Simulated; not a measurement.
**Size of the site moment on Co (μB)**

Cell A: CoO (R-3m), 4 atoms in the cell; metallic (partly filled levels) with PBE; moments up on 1 and down on 1 atoms, k-point mesh 14×14×14 on the run's own vectors. Conventional cell: a = b = 2.8269 Å, c = 8.0067 Å, α = β = 90.00°, γ = 120.00°.

Cell B: Co3O4 (Fd-3m), 14 atoms in the cell; moments up on 1 and down on 1 atoms, k-point mesh 8×8×8 on the run's own vectors. Conventional cell: a = 8.096 Å, b = 8.096 Å, c = 8.096 Å, α = 90.00°, β = 90.00°, γ = 90.00°.

All numbers come from an electronic-structure code, plane waves with PAW, the program's default PAW set, cutoff 420 eV, 500 eV for r2SCAN. The structures are at rest with PBE; other levels are single points on them. Neutral cells; Fermi-Dirac smearing of at most 0.05 eV in the solids, energies taken to zero width. The lattices are those relaxed with PBE, so at other levels the solids can be strained, which adds to the spread. Cells are local rest points, mostly with their start's symmetry. No Hubbard U is applied. Spin states are those reached from the starting moments, not proven ground states. A dispersion term ran beside these levels; it doesn't touch the electrons. Spin density integrated in a sphere around each atom; mean over the atoms, with the range where they differ.

```csv
system,PBE,r2SCAN
A,2.34,2.49
B,0.71 (0.00 to 2.12),…
```

Q: Fill in the missing entries.

A: 
- B, r2SCAN: 0.78 (0.00 to 2.35)
